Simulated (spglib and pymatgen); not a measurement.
An unreduced description of a crystal follows.

```cif
data_Al3Eu2Ga
_chemical_formula_sum 'Al3 Eu2 Ga1'
_space_group_name_H-M_alt 'P 1'
_space_group_IT_number 1
_cell_length_a 9.95067
_cell_length_b 9.95067
_cell_length_c 5.72607
_cell_angle_alpha 150.330
_cell_angle_beta 125.937
_cell_angle_gamma 33.099
loop_
_space_group_symop_operation_xyz
  'x, y, z'
loop_
_atom_site_label
_atom_site_type_symbol
_atom_site_fract_x
_atom_site_fract_y
_atom_site_fract_z
_atom_site_occupancy
Al1 Al 0.18655 0.90348 0.82111 1
Al2 Al 0.68655 0.40348 0.82111 1
Al3 Al 0.68655 0.90348 0.82111 1
Eu1 Eu 0.06143 0.40348 0.94624 1
Eu2 Eu 0.31168 0.40348 0.69599 1
Ga1 Ga 0.68655 0.40348 0.32111 1
```

Task: Find the space group, the conventional cell and the occupied Wyckoff positions.

Result: Trigonal, point group -3m, Pearson symbol hR6; the primitive cell holds 6 atoms. Sites, in one of the equivalent choices of origin:

Space group R-3m, hexagonal axes (No. 166); a = b = 5.669 Å, c = 14.096 Å, α = β = 90.00°, γ = 120.00°

```tsv
atom	site	symmetry	x	y	z
Eu	6c	3m	0.0000	0.0000	0.1251
Al	9e	.2/m	0.0000	0.5000	0.0000
Ga	3b	-3m	0.0000	0.0000	0.5000
```

Coordinates from mp-1225452 of the Materials Project (computed, not measured). Worked out with spglib and pymatgen to 0.01 Å.
